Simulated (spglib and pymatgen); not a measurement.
Pm₃Au structure problem

```cif
data_Au2Pm6
_chemical_formula_sum 'Pm6 Au2'
_space_group_name_H-M_alt 'I4/mmm'
_space_group_IT_number 139
_space_group_name_Hall '-I 4 2'
_cell_length_a 4.70606
_cell_length_b 4.70606
_cell_length_c 10.22643
_cell_angle_alpha 90.000
_cell_angle_beta 90.000
_cell_angle_gamma 90.000
loop_
_atom_site_label
_atom_site_type_symbol
_atom_site_symmetry_multiplicity
_atom_site_Wyckoff_symbol
_atom_site_fract_x
_atom_site_fract_y
_atom_site_fract_z
_atom_site_occupancy
Pm1 Pm 4 d 0.00000 0.50000 0.25000 1
Pm2 Pm 2 b 0.00000 0.00000 0.50000 1
Au1 Au 2 a 0.00000 0.00000 0.00000 1
```

List the strongest reflections for Cu Kα radiation (λ = 1.54184 Å).

Simulated powder pattern, Cu Kα, λ = 1.54184 Å (kinematic, ideal powder, no thermal factors, no anomalous dispersion; the 30 strongest lines at most, above 1 %, up to 2θ = 90°):

```tsv
2θ (°)	d (Å)	I/Imax (%)	hkl
20.78	4.275	1.8	(101)
32.09	2.789	100	(112)
35.10	2.557	20	(004)
38.25	2.353	31	(200)
52.88	1.731	24	(204)
55.21	1.664	11	(220)
61.09	1.517	16	(116)
65.30	1.429	26	(312)
67.12	1.395	12	(224)
74.18	1.278	2.2	(008)
81.88	1.177	3.5	(400)
86.68	1.123	6.2	(208)
86.90	1.121	12	(316)
```

Coordinates from mp-1186494 of the Materials Project (computed, not measured). Analysis: spglib and pymatgen, 0.01 Å.
